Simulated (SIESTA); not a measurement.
Checking a run of SIESTA on CaF₂ (Fm-3m, 3 atoms in the cell). The aim is a self-consistent single point with DFT, LDA PW92, numerical atomic orbitals DZP, PseudoDojo LDA standard norm-conserving potentials (rewritten from UPF to PSML).

Cell that was meant: a = 3.9004 Å, b = 3.9004 Å, c = 3.9004 Å, α = 60.00°, β = 60.00°, γ = 60.00°.

Part of the input:

```
XC.authors                   PW92
PAO.BasisSize                DZP
PAO.EnergyShift              0.01 Ry
PAO.SplitNorm                0.001
PAO.SplitTailNorm            false
MeshCutoff                   300 Ry
%block kgrid.MonkhorstPack
    8   0   0  0.0
```

Log, with long lists cut:

```
reinit: Reading from file input.fdf

reinit: System Name: CaF2
reinit: System Label: siesta

   [... lines left out ...]
        2.758025    0.000000    2.758025
        2.758025    2.758025    0.000000

outcell: Cell vector modules (Ang)   :    3.900436    3.900436    3.900436
outcell: Cell angles (23,13,12) (deg):     60.0000     60.0000     60.0000
outcell: Cell volume (Ang**3)        :     41.9589
new_DM -- step:     1
Initializing Density Matrix...

Attempting to read DM from file... Failed...
DM filled with atomic data:

InitMesh: MESH = 36 x 36 x 36 = 46656
InitMesh: Mesh cutoff (required, used) =   300.000   353.160 Ry

stepf: Fermi-Dirac step function
        iscf     Eharris(eV)        E_KS(eV)     FreeEng(eV)     dDmax    Ef(eV) dHmax(eV)
   scf:    1    -2393.944154    -2393.379272    -2393.379272 47.431080 -4.177838  4.179630
   scf:    2    -2393.993548    -2393.696834    -2393.696834  1.089725 -4.442929  3.274915
   scf:    3    -2394.390190    -2394.207353    -2394.207353  5.312830 -5.498326  0.599220
   scf:    4    -2393.322244    -2393.882799    -2393.882799 11.546484 -5.985449  2.594447
   scf:    5    -2394.386554    -2394.215254    -2394.215254  7.647936 -5.951449  0.220549
   [... lines left out ...]
mix: Pulay -- inversion failed, > SVD [rank/size] 3 / 7
   scf:   11    -2394.217319    -2394.217319    -2394.217319  0.000203 -5.938745  0.000099
mix: Pulay -- inversion failed, > SVD [rank/size] 3 / 7
   scf:   12    -2394.217319    -2394.217319    -2394.217319  0.000169 -5.938743  0.000088
mix: Pulay -- inversion failed, > SVD [rank/size] 4 / 7
   scf:   13    -2394.217319    -2394.217319    -2394.217319  0.001466 -5.938729  0.000001
mix: Pulay -- inversion failed, > SVD [rank/size] 4 / 7
   scf:   14    -2394.217319    -2394.217319    -2394.217319  0.000004 -5.938728  0.000001
SCF Convergence by DM+H criterion
max |DM_out - DM_in|         :     0.0000042445
max |H_out - H_in|      (eV) :     0.0000008686
SCF cycle converged after 14 iterations

Using DM_out to compute the final energy and forces

siesta: E_KS(eV) =            -2394.2173

siesta: E_KS - E_eggbox =     -2394.2173

siesta: Atomic forces (eV/Ang):
     1   -0.000000   -0.000000   -0.000000
     2    0.000000    0.000000    0.000000
     3   -0.000000   -0.000000    0.000000
   Tot   -0.000000   -0.000000   -0.000000
   Max    0.000000
   Res    0.000000    sqrt( Sum f_i^2 / 3N )
   Max    0.000000    constrained

Stress tensor Voigt[x,y,z,yz,xz,xy] (kbar):       57.38       57.38       57.38       -0.00       -0.00       -0.00
(Free)E + p*V (eV/cell)    -2395.7199
   [... lines left out ...]
siesta: FreeEng =     -2394.217319
siesta: Cell volume =         41.958948 Ang**3
siesta:         -57.37688516        -57.37688516  kBar
   [... lines left out ...]
              0.002   0.002   0.003   0.002   0.003
   3  7.468   1.618   0.240   4.568   4.568   4.568  -2.701  -2.701  -2.701
              0.002   0.002   0.003   0.002   0.003

mulliken: Qtot =       24.000

Mulliken Atomic Populations:
Atom #   charge [q] valence [e]  Species
     1     0.936255    9.063745  Ca
     2    -0.468127    7.468127  F
     3    -0.468127    7.468127  F
 Total     0.000000
```

Question: Is anything amiss in this input, and did it matter?

Answer: The run is not sound. The fault is a split norm that is too small. The second zeta is cut where the first orbital's tail holds this norm, and too small a value may not be reachable. To fix it, use the usual split norm. The run converged in 14 iterations without an error; against the sound input the free energy rises by 49.9 meV/atom, the pressure goes from -7.97 to -5.74 GPa and the gap on the mesh goes from 6.190 to 6.026 eV. The full log also holds: “* WARNING: effective split_norm is quite small. Orbitals will be very similar.”.

An input that runs soundly differs in these lines (not the only fix; some lines may just follow from the change or write a value another way):
```diff
-PAO.SplitNorm                0.001
-PAO.SplitTailNorm            false
```

With that input, the run converged in 8 iterations: free energy E − TS -2394.3671 eV; top of the valence band (on the code's own zero) -9.22 eV; gap on the k-point mesh 6.19 eV; pressure -7.97 GPa (DFT, LDA PW92, numerical atomic orbitals DZP, PseudoDojo LDA standard norm-conserving potentials (rewritten from UPF to PSML)).

On the sound input: the starting cell comes from a database of computed structures (which also holds hypothetical and non-ambient phases and stackings), without a prior relaxation at this level. Values carry the incompleteness of an atom-centred basis. The basis of the alkali or alkaline-earth atoms may lack their empty d shell, which can raise the gap. With a pressure of about -8 GPa the cell is away from its equilibrium volume at this level.
